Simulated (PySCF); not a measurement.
Gas-phase reaction: i-Si4H10 + 6 HF = 4 SiH4 + 3 F2

Energies from PySCF, thermal terms from the rigid-rotor harmonic-oscillator model, ideal gas at 1 bar. † marks an energy on the PBE0/def2-TZVP geometry and frequencies. MP2 and CCSD(T) freeze the core. All species are closed-shell singlets. MP2 isn't extrapolated to the basis-set limit; its ΔH°(298 K) is 1563.6 kJ in def2-SVP and 1689.5 kJ in def2-TZVPP. CCSD(T) isn't extrapolated to the basis-set limit. The harmonic model lacks anharmonicity and excited electronic states, which grow with temperature; levels with a mode under 35 cm⁻¹ are left out. Internal rotation in i-Si4H10 is treated as a harmonic vibration of one conformer, which makes the entropy rough.

ΔH° and ΔS° at 298 K: CCSD(T)/def2-SVP† 1468 kJ, -26 J/K; HF/def2-TZVP† 1604 kJ, -26 J/K; MP2/def2-TZVPP† 1690 kJ, -26 J/K; PBE0/def2-SVP† 1477 kJ, -26 J/K; LDA/def2-TZVP† 1566 kJ, -26 J/K; ωB97M-V/def2-TZVP† 1528 kJ, -26 J/K.

### Question
With the heat capacities included, give log10 K (1 bar) at 800, 1400, 1600, 1800, 2500 K from CCSD(T)/def2-SVP†, HF/def2-TZVP†, MP2/def2-TZVPP†, PBE0/def2-SVP†, LDA/def2-TZVP†, ωB97M-V/def2-TZVP†.

### Answer
| T (K) | CCSD(T)/def2-SVP† | HF/def2-TZVP† | MP2/def2-TZVPP† | PBE0/def2-SVP† | LDA/def2-TZVP† | ωB97M-V/def2-TZVP† |
|---|---|---|---|---|---|---|
| 800 | -98.2 | -107.1 | -112.7 | -98.8 | -104.6 | -102.2 |
| 1400 | -57.8 | -62.9 | -66.1 | -58.2 | -61.5 | -60.1 |
| 1600 | -51.1 | -55.6 | -58.4 | -51.4 | -54.3 | -53.1 |
| 1800 | -45.9 | -49.8 | -52.3 | -46.1 | -48.7 | -47.6 |
| 2500 | -34.2 | -37.0 | -38.8 | -34.4 | -36.2 | -35.4 |
